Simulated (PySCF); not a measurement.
Gas-phase reaction: 3 C₃H₄ (allene) + 3 CH₄ → 4 C₃H₆ (cyclic)

Computed with PySCF and rigid-rotor harmonic-oscillator thermochemistry at 1 bar. 'Table' is the NASA 1993 thermochemical table (part measured, part estimated). † marks an energy on the PBE0/def2-TZVP geometry and frequencies; other levels use their own. 6-31G* has spherical d functions here. All species are closed-shell singlets. B3LYP is the form with VWN-RPA correlation. The harmonic model lacks anharmonicity and excited electronic states, which grow with temperature; levels with a mode under 35 cm⁻¹ are left out.

```csv
level,"ΔH°(298 K), kJ",minus table,"ΔG°(2000 K), kJ"
table,-135.8,-,564.8
B3LYP/def2-TZVP†,-47.3,88.5,646.3
HF/6-31G*,-125.8,10.0,572.4
PBE0/def2-SVP†,-240.3,-104.5,453.4
PBE0/def2-TZVP,-189.6,-53.8,504.1
ωB97M-V/def2-TZVP†,-147.0,-11.2,546.6
```
